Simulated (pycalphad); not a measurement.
CALPHAD calculation (pycalphad, COST 507 light-alloy database (1999)), 1 atm. These are 1990s assessments: newer ones move some temperatures and phases. Kinetics are ignored, which matters at the lower temperatures.

Al-9.68Cr (at.%): equilibrium cooling sequence

```tsv
T (°C)	phases above	phases below
988.4	LIQUID	AL4CR + LIQUID
941.4	AL4CR + LIQUID	AL11CR2 + LIQUID
770 ± 1	AL11CR2 + LIQUID	AL13CR2 + LIQUID
661.7	AL13CR2 + LIQUID	AL13CR2 + FCC_A1
```

Changes were sought between steps of 25 K, so a narrower field can be missed.

Database names, with the compositions (at.%) that they take in these runs: AL4CR: Al 80 Cr 20; AL11CR2: Al 85 Cr 15; AL13CR2: Al 87 Cr 13. FCC_A1 is fcc.
